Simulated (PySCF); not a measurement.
Be3, SMILES [Be]1[Be][Be]1. Atoms are numbered in the order given.

```xyz
3

Be    -1.2628     0.0000     0.0000
Be     0.6314    -1.0936     0.0000
Be     0.6314     1.0936     0.0000
```
Charge 0, spin multiplicity 1.

The structure is a stationary point at B3LYP-D3(BJ)/def2-TZVPD.

The numbers are results of PySCF with B3LYP-D3(BJ)/def2-TZVPD, not measurements.

Harmonic, unscaled wavenumbers; measured fundamentals usually lie a few per cent lower.

Modes within 1.5 cm⁻¹ of each other (mostly degenerate sets) share a row, with their intensities summed.

**Question.** List the normal modes with their intensities. (Estimate from the structure and the level; the computed values follow.)

**Answer.** 
```
mode  ν (cm⁻¹)  IR (km/mol)  moving atoms (share of kinetic energy)
----  --------  -----------  --------------------------------------
1–2        442          2.2                                Be 100 %
3          482          0.0                                Be 100 %
```
